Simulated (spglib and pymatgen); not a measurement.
Na2S in Pnma

Space group Pnma (No. 62); a = 7.064 Å, b = 4.293 Å, c = 8.311 Å, α = 90.00°, β = 90.00°, γ = 90.00°

| atom | site | symmetry | x | y | z |
|---|---|---|---|---|---|
| Na | 4c | .m. | 0.1450 | 0.2500 | 0.4271 |
| Na | 4c | .m. | 0.0210 | 0.2500 | 0.8320 |
| S | 4c | .m. | 0.2531 | 0.2500 | 0.1123 |

The cell is strained by +3 % along [001]; perpendicular directions and fractional coordinates are kept.

**Question.** What space group results, and how do the sites split?

**Answer.** Orthorhombic, point group mmm (order 8, from 8), Pearson symbol oP12. (No energy is implied.) Sites in one of the equivalent settings:

Space group Pnma (No. 62); a = 7.064 Å, b = 4.293 Å, c = 8.560 Å, α = β = γ = 90.00°

```json
[
 {"atom": "Na", "site": "4c", "symmetry": ".m.", "x": "0.1450", "y": "0.2500", "z": "0.4271"},
 {"atom": "Na", "site": "4c", "symmetry": ".m.", "x": "0.0210", "y": "0.2500", "z": "0.8320"},
 {"atom": "S", "site": "4c", "symmetry": ".m.", "x": "0.2531", "y": "0.2500", "z": "0.1123"}
]
```

Coordinates from mp-556978 of the Materials Project (computed, not measured). By spglib and pymatgen, symprec 0.01 Å.
